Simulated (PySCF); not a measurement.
Gas-phase reaction: 3 CrO3 + 3 F2 = 3 CrO2F2 + O3

Energies from PySCF, thermal terms from the rigid-rotor harmonic-oscillator model, ideal gas at 1 bar. † marks an energy on the PBE0/def2-TZVP geometry and frequencies; other levels use their own. MP2 freezes the core. All species are closed-shell singlets. MP2 isn't extrapolated to the basis-set limit. Strong static correlation: CrO3, O3.

```csv
level,"ΔH°(298 K), kJ"
HF/def2-TZVP†,-1469
MP2/def2-SVP†,-1639
MP2/def2-TZVPP†,…
PBE/def2-SVP,-1540
ωB97X-V/def2-TZVP†,…
```

Task: Complete the blanks.

Result: 
- MP2/def2-TZVPP†, ΔH°(298 K), kJ: -1561
- ωB97X-V/def2-TZVP†, ΔH°(298 K), kJ: -1517
